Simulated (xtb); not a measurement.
Relaxation of [BH3(HNMe2)]+ (intended: bonds 3 B–H, 1 B–N, 6 C–H, 2 C–N, 1 H–N; every atom displaced at random, sigma 0.10 A). Method: GFN2-xTB (xtb).

```bash
xtb start.xyz --gfn 2 --chrg 1 --uhf 1 --ohess vtight --cycles 600 --iterations 500
```

```xyz
14

B      0.073528     1.319874    -0.360712
H      1.142656     1.958514    -0.785268
H     -1.152815     1.340328    -0.986282
H     -0.336342     2.088248     0.829040
C      0.819915    -0.748128    -0.875577
N      0.347483     0.039410     0.425242
C     -1.083514    -0.564991     0.984095
H      1.093720    -1.901118    -0.401960
H      0.024417    -0.808897    -1.588508
H      1.618677    -0.147109    -1.159460
H      1.041681     0.060564     0.966098
H     -0.683632    -1.834323     1.162062
H     -1.794018    -0.778144     0.056449
H     -1.111636    -0.024105     1.734757
```

Output:

```
   -------------------------------------------------
          |                Calculation Setup                |
           -------------------------------------------------

          program call               : xtb start.xyz --gfn 2 --chrg 1 --uhf 1 --ohess vtight --cycles 600 --iterations 500
          coordinate file            : start.xyz


molecular fragmentation (1/2 indicates fragments):
11112222222222
# atoms in fragment 1/2:     4    10
 fragment masses (1/2) :       13.83       45.08
CMA distance (Bohr)    :   3.696
constraining FC (au)   :  0.0500

           -------------------------------------------------
          |                 G F N 2 - x T B                 |
           -------------------------------------------------

        Reference                      10.1021/acs.jctc.8b01176
      * Hamiltonian:
        H0-scaling (s, p, d)           1.850000    2.230000    2.230000
        zeta-weighting                 0.500000
      * Dispersion:
        s8                             2.700000
        a1                             0.520000
        a2                             5.000000
        s9                             5.000000
      * Repulsion:
        kExp                           1.500000    1.000000
        rExp                           1.000000
      * Coulomb:
        alpha                          2.000000
        third order                    shell-resolved
        anisotropic                    true
        a3                             3.000000
        a5                             4.000000
        cn-shift                       1.200000
        cn-exp                         4.000000
        max-rad                        5.000000


          ...................................................
          :                      SETUP                      :
          :.................................................:
          :  # basis functions                  26          :
          :  # atomic orbitals                  26          :
          :  # shells                           18          :
          :  # electrons                        25          :
          :  max. iterations                   500          :
          :  Hamiltonian                  GFN2-xTB          :
          :  restarted?                      false          :
          :  GBSA solvation                  false          :
          :  PC potential                    false          :
          :  electronic temp.          300.0000000     K    :
          :  accuracy                    1.0000000          :
          :  -> integral cutoff          0.2500000E+02      :
          :  -> integral neglect         0.1000000E-07      :
          :  -> SCF convergence          0.1000000E-05 Eh   :
          :  -> wf. convergence          0.1000000E-03 e    :
          :  Broyden damping             0.4000000          :
          :  net charge                          1          :
          :  unpaired electrons                  1          :
          ...................................................

 iter      E             dE          RMSdq      gap      omega  full diag
   1    -12.9164033 -0.129164E+02  0.628E+00    6.94       0.0  T
   2    -13.0685476 -0.152144E+00  0.462E+00    6.81       1.0  T
   3    -13.0742677 -0.572011E-02  0.229E+00    6.14       1.0  T
   4    -13.0673867  0.688109E-02  0.100E+00    6.74       1.0  T
   5    -13.0845624 -0.171758E-01  0.310E-01    6.43       1.0  T
   6    -13.0846151 -0.526500E-04  0.125E-01    6.42       1.0  T
   7    -13.0846594 -0.442798E-04  0.361E-02    6.46       1.0  T
   8    -13.0846729 -0.135864E-04  0.965E-03    6.46       2.8  T
   9    -13.0846729  0.275997E-07  0.487E-03    6.46       5.5  T
  10    -13.0846731 -0.205977E-06  0.224E-03    6.46      11.9  T
  11    -13.0846732 -0.947086E-07  0.640E-04    6.46      41.7  T
  12    -13.0846732 -0.497147E-08  0.219E-04    6.46     122.0  T

   *** convergence criteria satisfied after 12 iterations ***

         #    Occupation            Energy/Eh            Energy/eV
      -------------------------------------------------------------
         1        2.0000           -0.8534586             -23.2238
       ...           ...                  ...                  ...
         7        2.0000           -0.6821713             -18.5628
         8        2.0000           -0.6657327             -18.1155
         9        2.0000           -0.6619031             -18.0113
        10        2.0000           -0.6495333             -17.6747
        11        2.0000           -0.6332143             -17.2306
        12        2.0000           -0.6034669             -16.4212
        13        1.0000           -0.5831659             -15.8688 (HOMO)
        14                         -0.3458373              -9.4107 (LUMO)
        15                         -0.2818210              -7.6687
        16                         -0.2726069              -7.4180
[...]
   full:       -0.798      -2.796       0.920       0.531       0.234      -0.123

           -------------------------------------------------
          |                Geometry Summary                 |
           -------------------------------------------------

      molecular mass/u    :       58.9186106
   center of mass at/Å    :        0.0554795      -0.0345128       0.0442181
  moments of inertia/u·Å² :        0.6083434E+02   0.6435602E+02   0.1075910E+03
rotational constants/cm⁻¹ :        0.2771072E+00   0.2619434E+00   0.1566826E+00

 * 13 selected distances

     #   Z          #   Z                                           value/Å
     1   5 B        2   1 H                                       1.1743259
     1   5 B        3   1 H                                       1.2087010
     1   5 B        4   1 H                                       1.2071816
     1   5 B        6   7 N                                       1.5610952 (max)
     5   6 C        6   7 N                                       1.4791867
     6   7 N        7   6 C                                       1.4753673
     5   6 C        8   1 H                                       1.0898996
     5   6 C        9   1 H                                       1.0883478
     5   6 C       10   1 H                                       1.0877175
     6   7 N       11   1 H                                       1.0242309 (min)
     7   6 C       12   1 H                                       1.0897015
     7   6 C       13   1 H                                       1.0884340
     7   6 C       14   1 H                                       1.0878258

 * 5 distinct bonds (by element types)

   Z      Z             #   av. dist./Å        max./Å        min./Å
   1 H    5 B           3     1.1967362     1.2087010     1.1743259
   1 H    6 C           6     1.0886544     1.0898996     1.0877175
   1 H    7 N           1     1.0242309     1.0242309     1.0242309
   5 B    7 N           1     1.5610952     1.5610952     1.5610952
   6 C    7 N           2     1.4772770     1.4791867     1.4753673

           -------------------------------------------------
          |               Frequency Printout                |
           -------------------------------------------------
 projected vibrational frequencies (cm⁻¹)
eigval :       -0.00    -0.00    -0.00    -0.00     0.00     0.00
eigval :      101.45   164.80   205.77   248.31   327.88   372.79
eigval :      408.35   728.01   759.14   843.91   961.13  1000.59
eigval :     1037.43  1073.39  1083.58  1130.18  1160.73  1201.06
eigval :     1247.41  1295.49  1413.35  1427.53  1453.43  1458.86
eigval :     1469.00  1473.35  2148.49  2288.74  2639.21  3031.27
eigval :     3040.02  3052.56  3055.14  3058.53  3061.55  3239.63
 reduced masses (amu)
Molecule has no symmetry elements
It seems to be the C1 point group
   1:  9.19   2:  9.02   3: 10.03   4:  8.41   5:  8.45   6:  9.14   7:  1.86   8:  1.44
   9:  1.64  10:  2.28  11:  7.25  12:  7.13  13:  8.06  14:  3.64  15:  9.42  16:  3.57
  17:  8.82  18:  3.40  19:  3.89  20:  2.99  21:  2.64  22:  5.63  23:  4.92  24:  6.59
  25:  4.97  26:  3.77  27:  2.46  28:  2.61  29:  1.51  30:  1.61  31:  1.52  32:  1.51
  33:  1.69  34:  1.67  35:  1.78  36:  1.79  37:  1.85  38:  1.85  39:  1.61  40:  1.74
  41:  1.54  42:  1.84
 IR intensities (km·mol⁻¹)
   1: 10.48   2:  5.00   3: 14.88   4:  6.11   5:  8.70   6:  5.60   7: 21.90   8:182.09
   9:  1.19  10: 22.67  11:  0.66  12: 16.16  13:  0.95  14:  6.57  15: 24.44  16: 38.62
  17: 27.06  18: 19.64  19:  7.63  20: 35.65  21: 12.66  22:  9.35  23: 30.96  24:  0.36
  25: 29.74  26: 35.03  27: 22.30  28:  4.93  29:  3.94  30: 14.39  31: 38.69  32: 26.66
  33: 68.07  34: 11.24  35: 19.63  36:  0.07  37:  1.43  38:  0.23  39:  2.82  40:  0.95
  41:  1.90  42: 25.31
 Raman intensities (Ä⁴*amu⁻¹)
   1:  0.00   2:  0.00   3:  0.00   4:  0.00   5:  0.00   6:  0.00   7:  0.00   8:  0.00
   9:  0.00  10:  0.00  11:  0.00  12:  0.00  13:  0.00  14:  0.00  15:  0.00  16:  0.00
  17:  0.00  18:  0.00  19:  0.00  20:  0.00  21:  0.00  22:  0.00  23:  0.00  24:  0.00
  25:  0.00  26:  0.00  27:  0.00  28:  0.00  29:  0.00  30:  0.00  31:  0.00  32:  0.00
  33:  0.00  34:  0.00  35:  0.00  36:  0.00  37:  0.00  38:  0.00  39:  0.00  40:  0.00
  41:  0.00  42:  0.00
 output can be read by thermo (or use thermo option).
 writing <g98.out> molden fake output.
 recommended (thermochemical) frequency scaling factor: 1.0
           -------------------------------------------------
          |             Thermodynamic Functions             |
           -------------------------------------------------

c1  symmetry found (for desy threshold:  0.10E+00) used in thermo

          ...................................................
          :                      SETUP                      :
          :.................................................:
          :  # frequencies                          36      :
          :  # imaginary freq.                       0      :
          :  linear?                             false      :
          :  only rotor calc.                    false      :
          :  symmetry                               c1      :
          :  rotational number                       1      :
          :  scaling factor                  1.0000000      :
          :  rotor cutoff                   50.0000000 cm⁻¹ :
          :  imag. cutoff                  -20.0000000 cm⁻¹ :
          :.................................................:

    mode    ω/cm⁻¹     T·S(HO)/kcal·mol⁻¹    T·S(FR)/kcal·mol⁻¹   T·S(vib)
   ------------------------------------------------------------------------
       1    101.45    -1.02155 ( 94.43%)    -0.84632 (  5.57%)    -1.01178
       2    164.80    -0.74356 ( 99.16%)    -0.70282 (  0.84%)    -0.74322
       3    205.77    -0.62040 ( 99.65%)    -0.63713 (  0.35%)    -0.62046
       4    248.31    -0.51954 ( 99.84%)    -0.58152 (  0.16%)    -0.51964
   ------------------------------------------------------------------------

   temp. (K)  partition function   enthalpy   heat capacity  entropy
                                   cal/mol     cal/K/mol   cal/K/mol   J/K/mol
 298.15  VIB   21.4                 2485.634     17.346     14.390
         ROT  0.496E+05              888.752      2.981     24.466
         INT  0.106E+07             3374.386     20.327     38.856
         TR   0.438E+27             1481.254      4.968     38.124
         TOT                        4855.6400    25.2948    76.9794   322.0819

       T/K    H(0)-H(T)+PV         H(T)/Eh          T*S/Eh         G(T)/Eh
   ------------------------------------------------------------------------
    298.15    0.773795E-02    0.127711E+00    0.365754E-01    0.911355E-01
   ------------------------------------------------------------------------

         :::::::::::::::::::::::::::::::::::::::::::::::::::::
         ::                  THERMODYNAMIC                  ::
         :::::::::::::::::::::::::::::::::::::::::::::::::::::
         :: total free energy         -12.967574345087 Eh   ::
         ::.................................................::
         :: total energy              -13.058709830864 Eh   ::
         :: zero point energy           0.119972939444 Eh   ::
         :: G(RRHO) w/o ZPVE           -0.028837453667 Eh   ::
         :: G(RRHO) contrib.            0.091135485777 Eh   ::
         :::::::::::::::::::::::::::::::::::::::::::::::::::::

optimized geometry written to: xtbopt.xyz


           -------------------------------------------------
          | TOTAL ENERGY              -13.058709830864 Eh   |
          | TOTAL ENTHALPY            -12.930998936537 Eh   |
          | TOTAL FREE ENERGY         -12.967574345087 Eh   |
          | GRADIENT NORM               0.000072214625 Eh/α |
          | HOMO-LUMO GAP              10.226355628020 eV   |
           -------------------------------------------------
```

Outcome: the intended bonds are there; minimum. This xTB method has no spin polarisation; the multiplicity only sets the occupations. Bonds are judged by distance (1.2 times the sum of covalent radii, 1.32 for bridging hydrogen, 1.5 where pieces are held stiffly; atoms across a flat four-ring of two O, N, S or halogen bridges, and doubly bridged s-block atoms, are not joined).
